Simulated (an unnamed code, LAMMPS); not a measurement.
# A vacancy of O at several sites of glassy 73SiO2-23BaO-4TiO2 (mol %) (72 atoms), part 3 of 3

At which site of glassy 73SiO2-23BaO-4TiO2 (mol %) (72 atoms) does a vacancy of O cost least, and what about the site decides it?

unnamed code; Kohn-Sham DFT, PBE, PAW (set soft_2), plane waves.

The cell: 19 Si, 6 Ba, 1 Ti and 46 O. The quench rate of 8 K/ps is orders of magnitude faster than experiment. The network of bonds at the start is that of the classical potential that made the cell. The Brillouin zone is sampled at Γ only, in a cell whose shortest periodic width is 10 Å. Spin–orbit coupling is left out.

So far. Step 8 (Vacancy of O, site O65): The relaxation converged after 9 steps, 0.597 eV below its start, with a largest force component of 0.049 eV/Å.

## (9) Vacancy of O, site O35

The site has 3 bonded neighbours (Ba2Si) at 2.25 Å on average. 

Contents of input.yaml:

```yaml
crystal:
  lattice:
    - [10.30279, 0.0, 0.0]
    - [0.0, 10.30279, 0.0]
    - [0.0, 0.0, 10.30279]
  atoms:
    [... atom lines 1 to 31 left out ...]
    - { symbol: O, position: [0.08232, 0.18275, 0.01726] }
    - { symbol: O, position: [0.37302, 0.73559, 0.48135] }
    - { symbol: O, position: [0.78753, 0.10964, 0.65151] }
    - { symbol: O, position: [0.21147, 0.026, 0.49035] }
    - { symbol: O, position: [0.8286, 0.36086, 0.80876] }
    - { symbol: O, position: [0.75345, 0.21413, 0.28902] }
    - { symbol: O, position: [0.64675, 0.44434, 0.35419] }
    [... atom lines 39 to 71 left out ...]
magnetization:
  spin_polarized: true
kpoints:
  mp_grid: { grid: [1, 1, 1] }
hamiltonian:
  xc: pbe
scf:
  occupations: { method: fermi_dirac, width: 0.025 }
  lower_state_search: "off"
output:
  forces: true
  eigenvalues: true
relax:
  f_tol: 0.05
  max_steps: 90
```

Run with:

```
> dft run input.yaml --threads 4 --pin off --max-ram 8192MiB --backend cpu --events-out ev --progress --plain --runs-dir out
```

Numbers of over 12 decimals in the logs are rounded to 6 here.

Log:

```text
[...]
Crystal: 71 atoms, lattice volume = 1093.615 Å³
Basis set: ecut = 420 eV, 21367 PW (Γ), exchange–correlation on 144×144×144 points (8 copies of the dense FFT grid, shifted against one another)
Bands: 281, of which v1, the nominal top of the filled ones, is band 209 counted from 1 (208 counted from 0)
Symmetry: 1 space group operations
[...]
k-points: 1
[...]
Starting moments: Σ|m| = 1.8 μB on 3 of 71 sites
[...]
SCF iter   1: F=—  HF=-75944.606169 eV  |F-HF|=—  |Δ(HF+E_count)|=         —  Δρ=4.34e-2 (↑4.12e-2 ↓4.34e-2)  dr2=1.37e2  dr2_m=3.54e-1  M=0.000 μB ∫|m|=0.301 μB  β_m=0.30  ethr=3.10e-3  ⟨swp⟩=9.0  Hψ=3183  notcnv=0  defer=113
[...]
SCF iter   3: F=—  HF=-75902.573864 eV  |F-HF|=—  |Δ(HF+E_count)|=    1.69e1  Δρ=1.40e-2 (↑1.40e-2 ↓1.39e-2)  dr2=1.44e1  dr2_m=9.69e-2  M=0.000 μB ∫|m|=0.168 μB  β_m=0.30  ethr=3.10e-3  ⟨swp⟩=5.0  Hψ=1539  notcnv=0  defer=131
[...]
SCF iter   8: F=—  HF=-75898.059488 eV  |F-HF|=—  |Δ(HF+E_count)|=   1.45e-2  Δρ=8.44e-4 (↑7.74e-4 ↓8.44e-4)  dr2=7.72e-3  dr2_m=4.90e-3  M=0.000 μB ∫|m|=0.048 μB  β_m=0.30  ethr=7.52e-6  ⟨swp⟩=3.5  Hψ=995  notcnv=0  defer=133
[...]
SCF iter  10: F=—  HF=-75898.069338 eV  |F-HF|=—  |Δ(HF+E_count)|=   6.55e-3  Δρ=2.49e-4 (↑2.22e-4 ↓2.49e-4)  dr2=2.74e-3  dr2_m=4.06e-5  M=0.000 μB ∫|m|=0.008 μB  β_m=0.56  ethr=1.13e-6  ⟨swp⟩=2.0  Hψ=858  notcnv=0  defer=133
[...]
SCF iter  13: F=-75898.069457 eV  HF=-75898.069464 eV  |F-HF|=7.51e-6  |Δ(HF+E_count)|=   2.25e-5  Δρ=1.81e-5 (↑1.81e-5 ↓1.22e-5)  dr2=1.50e-5  dr2_m=8.20e-7  M=0.000 μB ∫|m|=0.001 μB  β_m=0.71  ethr=1.50e-8  ⟨swp⟩=22.5  Hψ=4760  notcnv=0
SCF iter  14: F=-75898.069460 eV  HF=-75898.069462 eV  |F-HF|=1.82e-6  |Δ(HF+E_count)|=   2.13e-6  Δρ=1.03e-5 (↑6.79e-6 ↓1.03e-5)  dr2=3.30e-6  dr2_m=2.59e-7  M=0.000 μB ∫|m|=0.001 μB  ethr=3.58e-9  ⟨swp⟩=3.5  Hψ=1817  notcnv=0
[...]
SCF 1 converged in 14 iterations: F = -75898.069460 eV  dr2 = 3.30e-6
[...]
relax step   1: F+E_penalty+E_count = -75898.06946022 eV  Δ(F+E_penalty+E_count) = +0.000e0 eV  max|allowed force component| = 1.906e0 eV/Å  Δτ_max = 0.0000 Å  (14 SCF iters, dr2 threshold 6.25e-5 eV, accepted)
[... from here on, the SCF cycles and remarks between the steps are left out ...]
relax step   2: F+E_penalty+E_count = -75898.20205492 eV  Δ(F+E_penalty+E_count) = -1.326e-1 eV  max|allowed force component| = 8.058e-1 eV/Å  Δτ_max = 0.1955 Å  (7 SCF iters, dr2 threshold 1.00e-4 eV, accepted)
relax step   3: F+E_penalty+E_count = -75898.29473429 eV  Δ(F+E_penalty+E_count) = -9.268e-2 eV  max|allowed force component| = 5.507e-1 eV/Å  Δτ_max = 0.1166 Å  (6 SCF iters, dr2 threshold 4.06e-5 eV, accepted)
relax step   4: F+E_penalty+E_count = -75898.33247800 eV  Δ(F+E_penalty+E_count) = -3.774e-2 eV  max|allowed force component| = 8.015e-1 eV/Å  Δτ_max = 0.2000 Å  (7 SCF iters, dr2 threshold 5.42e-5 eV, accepted)
relax step   5: F+E_penalty+E_count = -75898.36537294 eV  Δ(F+E_penalty+E_count) = -3.289e-2 eV  max|allowed force component| = 1.791e-1 eV/Å  Δτ_max = 0.0545 Å  (6 SCF iters, dr2 threshold 1.00e-4 eV, accepted)
relax step   6: F+E_penalty+E_count = -75898.37214633 eV  Δ(F+E_penalty+E_count) = -6.773e-3 eV  max|allowed force component| = 4.566e-1 eV/Å  Δτ_max = 0.2000 Å  (11 SCF iters, accepted)
relax step   7: F+E_penalty+E_count = -75898.39359122 eV  Δ(F+E_penalty+E_count) = -2.144e-2 eV  max|allowed force component| = 1.149e-1 eV/Å  Δτ_max = 0.0531 Å  (6 SCF iters, dr2 threshold 1.30e-5 eV, accepted)
relax step   8: F+E_penalty+E_count = -75898.38090054 eV  Δ(F+E_penalty+E_count) = +1.269e-2 eV  max|allowed force component| = 2.294e-1 eV/Å  Δτ_max = 0.2000 Å  (11 SCF iters, rejected (line search))
relax step   9: F+E_penalty+E_count = -75898.40971139 eV  Δ(F+E_penalty+E_count) = -1.612e-2 eV  max|allowed force component| = 1.132e-1 eV/Å  Δτ_max = 0.0958 Å  (10 SCF iters, accepted)
relax step  10: F+E_penalty+E_count = -75898.40948429 eV  Δ(F+E_penalty+E_count) = +2.271e-4 eV  max|allowed force component| = 1.197e-1 eV/Å  Δτ_max = 0.0458 Å  (9 SCF iters, rejected (line search))
relax step  11: F+E_penalty+E_count = -75898.41622949 eV  Δ(F+E_penalty+E_count) = -6.518e-3 eV  max|allowed force component| = 7.176e-2 eV/Å  Δτ_max = 0.0225 Å  (9 SCF iters, accepted)
relax step  12: F+E_penalty+E_count = -75898.42458897 eV  Δ(F+E_penalty+E_count) = -8.359e-3 eV  max|allowed force component| = 1.039e-1 eV/Å  Δτ_max = 0.0500 Å  (9 SCF iters, accepted)
relax step  13: F+E_penalty+E_count = -75898.43130557 eV  Δ(F+E_penalty+E_count) = -6.717e-3 eV  max|allowed force component| = 1.185e-1 eV/Å  Δτ_max = 0.0631 Å  (7 SCF iters, dr2 threshold 4.33e-6 eV, accepted)
relax step  14: F+E_penalty+E_count = -75898.43594805 eV  Δ(F+E_penalty+E_count) = -4.642e-3 eV  max|allowed force component| = 1.231e-1 eV/Å  Δτ_max = 0.0679 Å  (6 SCF iters, dr2 threshold 1.40e-5 eV, accepted)
relax step  15: F+E_penalty+E_count = -75898.43997462 eV  Δ(F+E_penalty+E_count) = -4.027e-3 eV  max|allowed force component| = 9.274e-2 eV/Å  Δτ_max = 0.0515 Å  (6 SCF iters, dr2 threshold 1.52e-5 eV, accepted)
relax step  16: F+E_penalty+E_count = -75898.44496481 eV  Δ(F+E_penalty+E_count) = -4.990e-3 eV  max|allowed force component| = 7.494e-2 eV/Å  Δτ_max = 0.0446 Å  (7 SCF iters, dr2 threshold 4.88e-6 eV, accepted)
relax step  17: F+E_penalty+E_count = -75898.44749337 eV  Δ(F+E_penalty+E_count) = -2.529e-3 eV  max|allowed force component| = 8.862e-2 eV/Å  Δτ_max = 0.0431 Å  (7 SCF iters, dr2 threshold 3.19e-6 eV, accepted)
relax step  18: F+E_penalty+E_count = -75898.44955293 eV  Δ(F+E_penalty+E_count) = -2.060e-3 eV  max|allowed force component| = 6.661e-2 eV/Å  Δτ_max = 0.0108 Å  (6 SCF iters, dr2 threshold 5.13e-6 eV, accepted)
relax step  19: F+E_penalty+E_count = -75898.45319490 eV  Δ(F+E_penalty+E_count) = -3.642e-3 eV  max|allowed force component| = 3.961e-2 eV/Å  Δτ_max = 0.0351 Å  (7 SCF iters, dr2 threshold 2.51e-6 eV, accepted)
relax step  20: F+E_penalty+E_count = -75898.45319527 eV  Δ(F+E_penalty+E_count) = -3.749e-7 eV  max|allowed force component| = 3.967e-2 eV/Å  Δτ_max = 0.0000 Å  (5 SCF iters, accepted)
SCF converged after 5 iterations
Magnetization: 0.0000 μB (209.0000 up, 209.0000 down)
Absolute magnetization: 0.0000 μB (∫|ρ↑−ρ↓|, with the PAW one-centre terms)
[...]
Per-site moments (μB) at R_I (Å): [(-7.025617672043237e-8, 0.682875), (1.2069781425033186e-10, 0.650646), (1.369210551241859e-10, 0.654053), (-2.3065233810976032e-10, 0.657559), (-2.0716343365058835e-10, [...]
Free energy (F): -75898.453195 eV
[...]
Internal energy: -75898.453195 eV  (E = F + TS)
E sigma→0 (E₀):  -75898.453195 eV
Fermi energy:    6.858066 eV
[...]
Σ components = -75898.453195   (vs F -75898.453195, Δ=0.00e0)
--- Forces (eV/Å), atoms counted from 1 ---
  atom   1  Si     0.00018851     0.00089309    -0.00606930
  atom   2  Si     0.02998630    -0.01683811    -0.00055818
  atom   3  Si    -0.02451730     0.01534569     0.00974109
  atom   4  Si     0.01182928    -0.01484200     0.01611723
[...]
atom  71  O      0.00475245     0.00451531    -0.01847384
  max |Σ_I F_I| component: 2.83e-5 eV/Å
--- Band table (eV) ---
[...]
--- Relaxed structure (20 steps of the walk, 18 accepted, 0 SCFs on fresh bases) ---
  F+E_penalty+E_count = -75898.45319527 eV   max|allowed force component| = 3.967e-2 eV/Å
  atoms:
    - { symbol: Si, position: [0.415313, 0.033821, 0.828127] }
    - { symbol: Si, position: [0.312262, 0.640647, 0.581789] }
    - { symbol: Si, position: [0.511100, 0.615949, 0.097658] }
    - { symbol: Si, position: [0.975355, 0.376416, 0.761637] }
[...]
- { symbol: O, position: [0.634398, 0.031182, 0.123900] }
```

It took 6.9 min on 4 threads of Arm Neoverse V1, shared host; peak memory 2 GiB; 27 min of CPU time.

The relaxation converged after 20 steps, 0.384 eV below its start, with a largest force component of 0.040 eV/Å.

The surroundings of the place of the removed atom, after relaxation: 10 atoms, nearest first, with positions taken from that point. Atoms keep their numbers of the cell before the removal, where the removed atom was number 35.

```tsv
atom	x	y	z	distance (Å)	bonds
Si1	0.91	-1.10	0.39	1.48	3
Ba25	0.89	1.83	-1.15	2.34	4
O46	-0.01	-2.33	-0.22	2.34	4
O64	0.95	-1.52	2.05	2.72	3
O30	2.56	-1.36	-0.19	2.90	3
Ba21	-2.48	-1.57	-0.57	2.99	6
O32	-2.54	0.46	2.35	3.49	2
O54	-0.59	2.33	2.55	3.50	2
O36	-1.25	-1.16	-3.06	3.51	4
O41	-2.43	2.54	0.81	3.60	2
```

The column of bonds counts only the pairs O-Si within 2.12 Å, O-Ba within 3.29 Å, O-Ti within 2.64 Å; other neighbours, such as metal atoms beside each other in a compound, aren't counted, and periodic images can show an atom twice.

The largest move is 0.49 Å, by O55.

## (10) Vacancy of O, site O38

The site has 2 bonded neighbours (Si2) at 1.63 Å on average. 

Input and log are left out; they have the form of those shown for this kind of step.

Elapsed: 7.5 min, on 4 threads of Arm Neoverse V1, shared host; peak memory 2 GiB; 29 min of CPU time.

The relaxation converged after 21 steps, 1.40 eV below its start, with a largest force component of 0.036 eV/Å.

The surroundings of the place of the removed atom, after relaxation: 14 atoms, nearest first, with positions taken from that point. Atoms keep their numbers of the cell before the removal, where the removed atom was number 38.

```tsv
atom	x	y	z	distance (Å)	bonds
Si15	-0.13	-0.45	-1.02	1.12	4
Si14	-0.57	0.73	0.98	1.35	4
O43	1.31	-1.25	-1.12	2.13	2
O31	0.81	0.83	1.93	2.25	2
O72	-1.27	-1.66	-1.00	2.32	3
O45	-0.37	0.47	-2.33	2.41	2
O71	-1.79	0.03	1.74	2.50	3
O39	-0.94	2.32	0.61	2.58	2
Si16	1.51	-0.27	2.90	3.28	4
O28	2.57	-1.26	2.12	3.56	2
Si7	2.87	-1.48	-1.55	3.58	4
O29	2.68	1.91	-1.48	3.61	2
Si8	-2.81	-1.61	-1.66	3.64	4
O49	-3.33	-0.04	-1.58	3.69	2
```

The column of bonds counts only the pairs O-Si within 2.08 Å, O-Ba within 3.29 Å, O-Ti within 2.64 Å, Si-Si within 2.51 Å; other neighbours, such as metal atoms beside each other in a compound, aren't counted, and periodic images can show an atom twice.

The largest move is 0.72 Å, by O36.

## (11) The sites compared

All these cells hold the same atoms, so their energies can be compared with no chemical potential.

```tsv
site	neighbours	mean distance (Å)	atoms within 6 Å	energy over the best site (eV)	before relaxation (eV)	gain on relaxing (eV)
O40	Si2	1.62	59	0.00	0.43	1.32
O38	Si2	1.63	57	0.07	0.58	1.40
O61	Ba4Si	2.72	58	0.54	0.00	0.35
O45	TiSi	1.73	60	0.55	0.52	0.86
O35	Ba2Si	2.25	62	0.65	0.15	0.38
O65	Si2	1.67	60	0.89	0.60	0.60
```

Neighbours are those of the relaxed host within 2.08 Å (O-Si), 3.29 Å (O-Ba), 2.64 Å (O-Ti); other pairs aren't counted.

## (12) Findings

The cheapest site is O40 (2 neighbours, Si2); the dearest, O65 (2 neighbours, Si2), costs 0.89 eV more. By coordination the energies over the best site are 0.00 to 0.89 eV with 2 neighbours, 0.65 eV with 3 neighbours and 0.54 eV with 5 neighbours. Relaxation changes the order: the best site before relaxing was O61.

Caveats: Defects are neutral and interact with their images. The reference ran with gaussian smearing of 0.025 eV, but 6 of the 6 defect cells with fermi-dirac smearing of 0.025 eV, spin polarised. In a disordered cell the relaxation can also rearrange atoms far from the site. In the spin-polarised runs the search for a state of lower energy was switched off. Only 6 of the 46 O sites were tried; unless symmetry makes the others alike to these, a cheaper one may exist.

The DFT runs together took 36 min of wall time.

[Logs are printed without paths, hosts, clocks, repeated set-up lines and the standing remarks that a program may print on its own settings, such as how far it seeks lower states.]

[Hosts, paths, dates, database ids (printed as entryN), source tags and the programs' standing remarks are cut or masked in the printed files.]
